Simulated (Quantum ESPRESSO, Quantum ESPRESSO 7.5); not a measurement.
**Complex bands of RbSrBr3 (cubic perovskite type) under compression and tension**

How does squeezing or stretching RbSrBr3 (cubic perovskite type) change its quality as a tunnel barrier?

Calculated with Quantum ESPRESSO 7.5; plane-wave DFT, PBE, GBRV ultrasoft pseudopotentials.

The structure was built from a prototype and need not be the compound's stable phase.

## Step 1: The starting structure

It takes space group Pm-3m (No. 221, cubic). Conventional cell: a = 5.641 Å, b = 5.641 Å, c = 5.641 Å, α = 90.00°, β = 90.00°, γ = 90.00°. Nearest to Rb lie 12 Br at 3.99 Å. Nearest to Br lie 2 Sr at 2.82 Å and 4 Rb at 3.99 Å. Nearest to Sr lie 6 Br at 2.82 Å. Farther neighbours and most contacts between anions are not listed.

## Step 2: Ground state, a = 5.641 Å

pwcond needs a cell whose third axis lies along the current and stands perpendicular to the other two.

The input, a0.scf.in:

```
&control
  prefix = 'a0.scf'
  outdir = './out'
  pseudo_dir = './pseudo'
  calculation = 'scf'
  tprnfor = .true.
/
&system
  ibrav = 0
  nat = 5
  ntyp = 3
  ecutwfc = 40
  ecutrho = 200
  occupations = 'fixed'
  nbnd = 24
/
&electrons
  conv_thr = 1e-09
  mixing_beta = 0.6
  electron_maxstep = 120
/
ATOMIC_SPECIES
  Rb  85.4678  rb_pbe_v1.uspp.F.UPF
  Br  79.9040  br_pbe_v1.4.uspp.F.UPF
  Sr  87.6200  sr_pbe_v1.uspp.F.UPF
CELL_PARAMETERS angstrom
  5.64100000000000 0.00000000000000 0.00000000000000
  0.00000000000000 5.64100000000000 0.00000000000000
  0.00000000000000 0.00000000000000 5.64100000000000
ATOMIC_POSITIONS crystal
  Rb  0.000000000000 0.000000000000 0.000000000000
  Br  0.500000000000 0.500000000000 0.000000000000
  Sr  0.500000000000 0.500000000000 0.500000000000
  Br  0.500000000000 0.000000000000 0.500000000000
  Br  0.000000000000 0.500000000000 0.500000000000
K_POINTS automatic
  4 4 4 0 0 0
```

The run is started by

```console
OMP_NUM_THREADS=1 mpirun -n 4 pw.x -nk 4 -in a0.scf.in > a0.scf.out
```

The program printed:

```text
Program PWSCF v.7.5 starts
[citation notice left out]

     Parallel version (MPI & OpenMP), running on       4 processor cores
     Number of MPI processes:                 4
     Threads/MPI process:                     1

     MPI processes distributed on     1 nodes
[...]
Current dimensions of program PWSCF are:
     Max number of different atomic species (ntypx) = 10
     Max number of k-points (npk) =  40000
     Max angular momentum in pseudopotentials (lmaxx) =  4
     Message from routine setup:
     using ibrav=0 with symmetry is DISCOURAGED, use correct ibrav instead

     K-points division:     npool     =       4
     Subspace diagonalization in iterative solution of the eigenvalue problem:
     a serial algorithm will be used

     G-vector sticks info
     --------------------
     sticks:   dense  smooth     PW     G-vecs:    dense   smooth      PW
     Sum        1789    1449    421                57747    41395    6619

     Using Slab Decomposition

     bravais-lattice index     =            0
     lattice parameter (alat)  =      10.6599  a.u.
     unit-cell volume          =    1211.3368 (a.u.)^3
     number of atoms/cell      =            5
     number of atomic types    =            3
     number of electrons       =        40.00
     number of Kohn-Sham states=           24
     kinetic-energy cutoff     =      40.0000  Ry
     charge density cutoff     =     200.0000  Ry
     scf convergence threshold =      1.0E-09
     mixing beta               =       0.6000
     number of iterations used =            8  plain     mixing
     Exchange-correlation= SLA  PW   PBE  PBE
                           (   1   4   3   4   0   0   0)

     celldm(1)=  10.659945  celldm(2)=   0.000000  celldm(3)=   0.000000
     celldm(4)=   0.000000  celldm(5)=   0.000000  celldm(6)=   0.000000

     crystal axes: (cart. coord. in units of alat)
               a(1) = (   1.000000   0.000000   0.000000 )
               a(2) = (   0.000000   1.000000   0.000000 )
               a(3) = (   0.000000   0.000000   1.000000 )

     reciprocal axes: (cart. coord. in units 2 pi/alat)
               b(1) = (  1.000000  0.000000  0.000000 )
               b(2) = (  0.000000  1.000000  0.000000 )
               b(3) = (  0.000000  0.000000  1.000000 )

     PseudoPot. # 1 for Rb read from file:
     ./pseudo/rb_pbe_v1.uspp.F.UPF
     Pseudo is Ultrasoft + core correction, Zval =  9.0
     Generated by new atomic code, or converted to UPF format
     Using radial grid of  881 points,  6 beta functions with:
                l(1) =   0
                l(2) =   0
                l(3) =   1
                l(4) =   1
                l(5) =   2
                l(6) =   2
     Q(r) pseudized with  8 coefficients,  rinner =    1.900   1.900   1.900
                                                       1.900   1.900

     PseudoPot. # 2 for Br read from file:
     ./pseudo/br_pbe_v1.4.uspp.F.UPF
     Pseudo is Ultrasoft + core correction, Zval =  7.0
     Generated by new atomic code, or converted to UPF format
     Using radial grid of  879 points,  6 beta functions with:
                l(1) =   0
                l(2) =   0
                l(3) =   1
                l(4) =   1
                l(5) =   2
                l(6) =   2
     Q(r) pseudized with  8 coefficients,  rinner =    1.100   1.100   1.100
                                                       1.100   1.100

     PseudoPot. # 3 for Sr read from file:
     ./pseudo/sr_pbe_v1.uspp.F.UPF
     Pseudo is Ultrasoft + core correction, Zval = 10.0
     Generated by new atomic code, or converted to UPF format
     Using radial grid of  883 points,  6 beta functions with:
                l(1) =   0
                l(2) =   0
                l(3) =   1
                l(4) =   1
                l(5) =   2
                l(6) =   2
     Q(r) pseudized with  6 coefficients,  rinner =    1.400   1.400   1.400
                                                       1.400   1.400

     atomic species   valence    mass     pseudopotential
     Rb                9.00    85.46780     Rb( 1.00)
     Br                7.00    79.90400     Br( 1.00)
     Sr               10.00    87.62000     Sr( 1.00)

     48 Sym. Ops., with inversion, found

   Cartesian axes

     site n.     atom                  positions (alat units)
         1        Rb     tau(   1) = (   0.0000000   0.0000000   0.0000000  )
         2        Br     tau(   2) = (   0.5000000   0.5000000   0.0000000  )
         3        Sr     tau(   3) = (   0.5000000   0.5000000   0.5000000  )
         4        Br     tau(   4) = (   0.5000000   0.0000000   0.5000000  )
         5        Br     tau(   5) = (   0.0000000   0.5000000   0.5000000  )

     number of k points=    10
                       cart. coord. in units 2pi/alat
        k(    1) = (   0.0000000   0.0000000   0.0000000), wk =   0.0312500
        k(    2) = (   0.0000000   0.0000000   0.2500000), wk =   0.1875000
        k(    3) = (   0.0000000   0.0000000  -0.5000000), wk =   0.0937500
        k(    4) = (   0.0000000   0.2500000   0.2500000), wk =   0.3750000
        k(    5) = (   0.0000000   0.2500000  -0.5000000), wk =   0.3750000
        k(    6) = (   0.0000000  -0.5000000  -0.5000000), wk =   0.0937500
        k(    7) = (   0.2500000   0.2500000   0.2500000), wk =   0.2500000
        k(    8) = (   0.2500000   0.2500000  -0.5000000), wk =   0.3750000
        k(    9) = (   0.2500000  -0.5000000  -0.5000000), wk =   0.1875000
        k(   10) = (  -0.5000000  -0.5000000  -0.5000000), wk =   0.0312500

     Dense  grid:    57747 G-vectors     FFT dimensions: (  48,  48,  48)

     Smooth grid:    41395 G-vectors     FFT dimensions: (  45,  45,  45)

     Estimated max dynamical RAM per process >      96.07 MB

     Estimated total dynamical RAM >     341.97 MB

     Initial potential from superposition of free atoms

     starting charge      39.4608, renormalised to      40.0000

     negative rho (up, down):  1.338E-01 0.000E+00
     Starting wfcs are   35 randomized atomic wfcs

     total cpu time spent up to now is        1.2 secs

     per-process dynamical memory:    46.9 Mb

     Self-consistent Calculation

     iteration #  1     ecut=    40.00 Ry     beta= 0.60
     Davidson diagonalization with overlap
     ethr =  1.00E-02,  avg # of iterations =  3.2

     Threshold (ethr) on eigenvalues was too large:
     Diagonalizing with lowered threshold

     Davidson diagonalization with overlap
     ethr =  3.17E-04,  avg # of iterations =  2.2

     negative rho (up, down):  1.327E-01 0.000E+00

     total cpu time spent up to now is        2.8 secs

     total energy              =    -264.49785502 Ry
     estimated scf accuracy    <       0.12357842 Ry

     iteration #  2     ecut=    40.00 Ry     beta= 0.60
[...]
negative rho (up, down):  1.341E-01 0.000E+00

[...]
total energy              =    -264.52953708 Ry
     estimated scf accuracy    <       0.00966558 Ry

     iteration #  3     ecut=    40.00 Ry     beta= 0.60
[...]
negative rho (up, down):  1.349E-01 0.000E+00

[...]
total energy              =    -264.53081038 Ry
     estimated scf accuracy    <       0.00090368 Ry

     iteration #  4     ecut=    40.00 Ry     beta= 0.60
[...]
negative rho (up, down):  1.349E-01 0.000E+00

[...]
total energy              =    -264.53091916 Ry
     estimated scf accuracy    <       0.00003972 Ry

     iteration #  5     ecut=    40.00 Ry     beta= 0.60
[...]
negative rho (up, down):  1.348E-01 0.000E+00

[...]
total energy              =    -264.53093258 Ry
     estimated scf accuracy    <       0.00000118 Ry

     iteration #  6     ecut=    40.00 Ry     beta= 0.60
[...]
negative rho (up, down):  1.347E-01 0.000E+00

[...]
total energy              =    -264.53093337 Ry
     estimated scf accuracy    <       0.00000015 Ry

     iteration #  7     ecut=    40.00 Ry     beta= 0.60
[...]
negative rho (up, down):  1.347E-01 0.000E+00

[...]
total energy              =    -264.53093344 Ry
     estimated scf accuracy    <       0.00000001 Ry

     iteration #  8     ecut=    40.00 Ry     beta= 0.60
[...]
negative rho (up, down):  1.347E-01 0.000E+00

[...]
End of self-consistent calculation

          k = 0.0000 0.0000 0.0000 (  5185 PWs)   bands (ev):

   -29.9248 -22.8729 -12.1740 -12.1740 -12.1740 -10.5967 -10.3165 -10.3165
    -6.9357  -6.9357  -6.9357   1.0308   1.0308   1.0308   1.8384   1.8384
     1.8384   2.2641   2.2641   2.2641   6.6211   7.5630   7.5630   7.5630

          k = 0.0000 0.0000 0.2500 (  5201 PWs)   bands (ev):

   -29.9245 -22.8728 -12.3860 -12.1730 -12.1730 -10.5262 -10.3149 -10.0438
    -6.9342  -6.9342  -6.9295   0.8060   1.0949   1.0949   1.6351   1.6941
     1.6941   1.7532   2.1861   2.1861   7.2967   7.6811   8.2278   8.2278

          k = 0.0000 0.0000-0.5000 (  5110 PWs)   bands (ev):

   -29.9242 -22.8727 -12.5505 -12.1720 -12.1720 -10.5124 -10.3133  -9.7535
    -6.9327  -6.9327  -6.9233   0.4760   1.2252   1.2252   1.2364   1.4687
     1.4687   1.6728   2.1370   2.1370   7.8242   8.5298   8.6179   9.2226

          k = 0.0000 0.2500 0.2500 (  5185 PWs)   bands (ev):

   -29.9242 -22.8727 -12.3881 -12.3818 -12.1720 -10.4385 -10.0822 -10.0173
    -6.9360  -6.9326  -6.9279   0.6515   1.0388   1.1221   1.1573   1.6166
     1.6523   1.7754   2.0471   2.0873   7.8016   8.3022   8.3589   8.5970

          k = 0.0000 0.2500-0.5000 (  5166 PWs)   bands (ev):

   -29.9239 -22.8725 -12.5495 -12.3839 -12.1710 -10.4238 -10.0514  -9.7546
    -6.9343  -6.9309  -6.9296   0.3746   0.7592   1.0327   1.2926   1.4459
     1.5048   1.7326   1.9414   2.1725   8.4552   8.8279   9.0877   9.2688

          k = 0.0000-0.5000-0.5000 (  5216 PWs)   bands (ev):

   -29.9236 -22.8724 -12.5485 -12.5485 -12.1700 -10.4077  -9.7557  -9.7557
    -6.9358  -6.9358  -6.9292   0.1386   0.5046   0.8445   1.4234   1.4234
     1.5472   1.5472   1.6941   2.4347   9.2950   9.3175   9.3175   9.6861

[...]
highest occupied, lowest unoccupied level (ev):     2.4491    6.6211

!    total energy              =    -264.53093344 Ry
     estimated scf accuracy    <          7.4E-11 Ry

     The total energy is the sum of the following terms:
     one-electron contribution =     -53.45722092 Ry
     hartree contribution      =      40.42825740 Ry
     xc contribution           =    -110.15714352 Ry
     ewald contribution        =    -141.34482640 Ry

     convergence has been achieved in   8 iterations

     negative rho (up, down):  1.347E-01 0.000E+00

     Forces acting on atoms (cartesian axes, Ry/au):

     atom    1 type  1   force =     0.00000000    0.00000000    0.00000000
     atom    2 type  2   force =     0.00000000    0.00000000    0.00000000
     atom    3 type  3   force =     0.00000000    0.00000000    0.00000000
     atom    4 type  2   force =     0.00000000    0.00000000    0.00000000
     atom    5 type  2   force =     0.00000000    0.00000000    0.00000000

     Total force =     0.000000     Total SCF correction =     0.000000

[...]
=------------------------------------------------------------------------------=
   JOB DONE.
=------------------------------------------------------------------------------=
```

The job ended after 11 s (4 MPI ranks of Arm Neoverse V1, shared host; peak memory 0.37 GiB).

Read from the output:

| Item | Value |
| --- | --- |
| free energy | -3599.1267 eV |
| valence top, on the run's zero | 2.449 eV |
| conduction bottom, on the run's zero | 6.621 eV |
| gap by band count | 4.172 eV |

(Part 1 of 4 ends here.)

[Logs are printed without paths, hosts, clocks, repeated set-up lines and the standing remarks that a program may print on its own settings, such as how far it seeks lower states.]

[Hosts, paths, dates, database ids (printed as entryN), source tags and the programs' standing remarks are cut or masked in the printed files.]

[Maps of the electrostatic potential energy from the unnamed code leave out the sawtooth potential of an applied field or a dipole correction, so their vacuum need not be flat; planar profiles and work functions include it.]
